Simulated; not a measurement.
CH6Si2, SMILES `C[Si][SiH3]` (lower singlet) (charge 0, multiplicity 1). This singlet lies 0.63 eV below the relaxed triplet at the level frozen-core CCSD(T)/cc-pVTZ // B3LYP-D3(BJ)/def2-TZVP.

Cartesian coordinates (Å):
```xyz
9

C      1.6520     0.0748     0.2496
Si     0.4230    -1.3635     0.4918
Si    -1.5727    -0.1440    -0.0935
H      2.6845    -0.2069     0.4571
H      1.5896     0.4582    -0.7758
H      1.3798     0.9196     0.8935
H     -1.3913     1.2875    -0.4638
H     -2.5262    -0.1988     1.0499
H     -2.2388    -0.8269    -1.2378
```
Charge 0, spin multiplicity 1.

The restricted HF start is unstable towards unrestricted orbitals.

**Question.** Give the natural occupations of the active orbitals, the CASSCF energy and the corrected energy for frozen-core fic-MRCISD+Q@CASSCF(6e,6o)/cc-pVTZ // B3LYP-D3(BJ)/def2-TZVP.

**Answer.** 
The natural occupations is 1.98, 1.98, 1.98, 0.02, 0.02, 0.02. The CASSCF energy comes out as -619.2566 Ha. The corrected energy comes out as -619.6708 Ha and the weight of the reference is 0.866.
